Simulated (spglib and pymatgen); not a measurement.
Space group Pnma (No. 62); a = 8.129 Å, b = 6.440 Å, c = 8.510 Å, α = β = γ = 90.00°

```json
[
 {"atom": "Cs", "site": "4c", "symmetry": ".m.", "x": "0.1805", "y": "0.2500", "z": "0.1048"},
 {"atom": "C", "site": "4c", "symmetry": ".m.", "x": "0.1735", "y": "0.2500", "z": "0.5589"},
 {"atom": "S", "site": "4c", "symmetry": ".m.", "x": "0.0241", "y": "0.2500", "z": "0.6874"},
 {"atom": "N", "site": "4c", "symmetry": ".m.", "x": "0.2850", "y": "0.2500", "z": "0.4678"}
]
```

**Question.** How many optical modes are there at Γ, of which symmetry, and which show in IR and Raman spectra?

**Answer.** Point group mmm, 16 atoms in the primitive cell, 48 modes. Γ = 8Ag + 4B1g + 8B2g + 4B3g + 4Au + 8B1u + 4B2u + 8B3u. Acoustic: B1u + B2u + B3u. IR active: 7B1u + 3B2u + 7B3u. Raman active: 8Ag + 4B1g + 8B2g + 4B3g. Silent: 4Au. (Labels as in phonopy's character tables, standard setting.)

Coordinates from mp-614311 of the Materials Project (computed, not measured). (spglib and pymatgen; tolerance 0.01 Å.)
